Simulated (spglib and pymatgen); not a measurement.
ZrV2 in P6₃/mmc

Space group P6₃/mmc (No. 194); a = b = 5.2082 Å, c = 8.4571 Å, α = β = 90.00°, γ = 120.00°

| atom | site | symmetry | x | y | z |
|---|---|---|---|---|---|
| Zr | 4f | 3m. | 0.3333 | 0.6667 | 0.0641 |
| V | 2a | -3m. | 0.0000 | 0.0000 | 0.0000 |
| V | 6h | mm2 | 0.3377 | 0.1688 | 0.2500 |

In the conventional cell, repeated periodically, the V atom at (0.3377, 0.1688, 0.2500) of the first cell is replaced by Sc; no atom relaxes.

Question: Give the symmetry of the changed crystal and its independent sites.

Answer: Orthorhombic, point group mm2 (order 4, from 24), Pearson symbol oS24. (No energy is implied.) Sites in one of the equivalent settings:

Space group Amm2 (No. 38); a = 8.457 Å, b = 5.208 Å, c = 9.021 Å, α = β = γ = 90.00°

```tsv
atom	site	symmetry	x	y	z
Zr	4c	.m.	0.3141	0.0000	0.6667
Zr	4c	.m.	0.1859	0.0000	0.3333
V	4c	.m.	0.2500	0.0000	0.0000
V	4e	m..	0.5000	0.2468	0.4156
V	4d	m..	0.0000	0.2532	0.0844
V	2a	mm2	0.0000	0.0000	0.8312
Sc	2b	mm2	0.5000	0.5000	0.6688
```

The structure is the DFT-relaxed one (GGA, GGA+U or r2SCAN) of Materials Project entry mp-1103264. By spglib and pymatgen, symprec 0.01 Å.
